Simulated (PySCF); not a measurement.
Gas-phase reaction: ZrOCl₂ + 2 H₂O + Cl₂ = ZrCl₄.H₂O + 2 OH

Method: PySCF energies plus ideal-gas RRHO corrections (1 bar). † marks an energy on the PBE0/def2-TZVP geometry and frequencies. Open shells (unrestricted): OH (multiplicity 2); the rest are closed-shell singlets. Spin-orbit splitting is ignored; it lowers the true energy and changes the entropy of OH. Zr: scalar-relativistic def2 core potential, no spin-orbit coupling. Adducts (ZrCl₄.H₂O) have no counterpoise correction, and HF, PBE, BLYP, B3LYP and PBE0 lack dispersion. ZrOCl₂, ZrCl₄.H₂O: computed as isolated molecules; such fragments, hydroxides, amides, oligomers or adducts are transient or little studied in the gas.

HF/def2-TZVP† gives ΔH°(298 K) = -256 kJ.

Problem. What do ωB97M-V/def2-TZVP†, PBE0/def2-QZVP†, ωB97X-V/def2-TZVP† give?

Solution. ωB97M-V/def2-TZVP†: -24 kJ; PBE0/def2-QZVP†: -7 kJ; ωB97X-V/def2-TZVP†: -27 kJ. For scale, ΔH°(298 K) is -256 kJ at this level, -24 kJ at ωB97M-V/def2-TZVP†, and runs from -256 to 74 kJ over the 17 levels computed.
